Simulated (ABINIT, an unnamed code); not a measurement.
Planning a run of ABINIT 10.8.3 on TiO2 (Anatase). The input:

```
acell 3*1.0 Angstrom
rprim 
  -1.892100000000 1.892100000000 4.757300000000
  1.892100000000 -1.892100000000 4.757300000000
  1.892100000000 1.892100000000 -4.757300000000
ntypat 2
znucl 22 8
natom 6
typat 1 1 2 2 2 2
xred 
  0.000000000000 0.000000000000 0.000000000000
  0.750000000000 0.250000000000 0.500000000000
  0.208100000000 0.208100000000 0.000000000000
  0.958100000000 0.458100000000 0.500000000000
  0.541900000000 0.041900000000 0.500000000000
  0.791900000000 0.791900000000 0.000000000000
pp_dirpath "pseudos"
pseudos "Ti.upf, O.upf"
ecut 38
ngkpt 4 4 4
nshiftk 1
shiftk 0 0 0
kptopt 1
chksymbreak 0
istwfk *1
occopt 1
irdwfk 1
optdriver 4
nband 106
gwcalctyp 0
ecutsigx 38
symsigma 1
nkptgw 3
kptgw 
  0.5000000000 0.5000000000 0.0000000000
  0.0000000000 0.0000000000 0.0000000000
  -0.2500000000 -0.2500000000 0.2500000000
bdgw 
  23 26
  23 26
  23 26
ecuteps 5.2
irdscr 1
ppmodel 2
indata_prefix "in"
outdata_prefix "out"
tmpdata_prefix "tmp"
gwmem 00
```

```sh
OMP_NUM_THREADS=1 mpirun -n 4 abinit run.abi > log
```

Question: Estimate wall time and host memory on 4 MPI ranks of Arm Neoverse V1, shared host.

It took 62 s; on shared hardware allow 31 s to 2.1 min. Peak host memory was 1.1 GiB.

[Paths, hosts, dates, memory and timing lines, banners, echoed tables and standing remarks are left out of the program output.]

[Logs are printed without paths, hosts, clocks, repeated set-up lines and the standing remarks that a program may print on its own settings, such as how far it seeks lower states.]

[Runs of the session that timed out or met a known fault of the program may be left out.]

[Hosts, paths, dates, database ids (printed as entryN), source tags and the programs' standing remarks are cut or masked in the printed files.]

[G0W0 gaps are taken among the corrected bands and points alone; a level outside them can change the order at an edge.]

[Where the unnamed code stands beside ABINIT at settings called matched, ABINIT's density can come from a denser mesh and the files from another edition; pairs whose starting gaps differed by over 0.03 eV were left out, so agreement reads better than it is.]
